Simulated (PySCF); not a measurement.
Gas-phase reaction: Ge2H6 + H2 + 2 GeF4 → 4 GeH2F2

Energies from PySCF, thermal terms from the rigid-rotor harmonic-oscillator model, ideal gas at 1 bar. † marks an energy on the PBE0/def2-TZVP geometry and frequencies; other levels use their own. 6-31G* has spherical d functions here. All species are closed-shell singlets. Ge: all electrons, no relativistic terms. GeH2F2: computed as isolated molecules; such fragments, hydroxides, amides, oligomers or adducts are transient or little studied in the gas.

PBE0/def2-QZVP† gives ΔH°(298 K) = -3 kJ.

**Question.** What do HF/6-31G*, BLYP/def2-TZVP†, ωB97M-V/def2-TZVP† give?

**Answer.** HF/6-31G*: -20 kJ; BLYP/def2-TZVP†: -27 kJ; ωB97M-V/def2-TZVP†: -4 kJ. For scale, ΔH°(298 K) is -3 kJ at this level, -4 kJ at ωB97M-V/def2-TZVP†, and runs from -27 to 17 kJ over the 19 levels computed.
